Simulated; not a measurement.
Input file for the program: R-CCSD(T)/aug-cc-pV(D+d)Z on PH3 (SMILES P) with ghost functions, monomers drawn apart or pushed together. Files ending in .json are basis or fitting sets from the Basis Set Exchange.

Input for the program:
```yaml
crystal:
  periodic: [false, false, false]
  atoms:
    - {symbol: P, position_ang: [-0.56684212, -0.29835991, 0.01333180]}
    - {symbol: H, position_ang: [-0.58361904, -0.45658867, -1.39713264]}
    - {symbol: H, position_ang: [-1.60489288, 0.66495998, 0.01556247]}
    - {symbol: H, position_ang: [0.46467705, 0.67164931, -0.00980295]}
basis:
  gaussian:
    orbitals: aug-cc-pV_D+d_Z.json
    ghost_atoms:
      - {symbol: C, position_ang: [-0.53113866, -0.63838801, 4.36315034]}
      - {symbol: Cl, position_ang: [-0.52820930, 1.09899645, 3.90559411]}
      - {symbol: H, position_ang: [-0.53566973, -1.22316493, 3.44836342]}
      - {symbol: H, position_ang: [0.36318279, -0.83663091, 4.94577339]}
      - {symbol: H, position_ang: [-1.42265095, -0.83211308, 4.95159406]}
magnetization: {spin_polarized: false}
correlation: {method: ccsd_t, electrons: outside_noble_gas}
scf: {lower_state_search: off}
```

Task: What total energy does the run end on?

Result: -342.6546 hartree (reference determinant -342.4777, T1 diagnostic 0.013).

Task: How many basis functions does it have, and what does it roughly cost on one machine?

Result: 141 functions; around 6 core-seconds (rough).
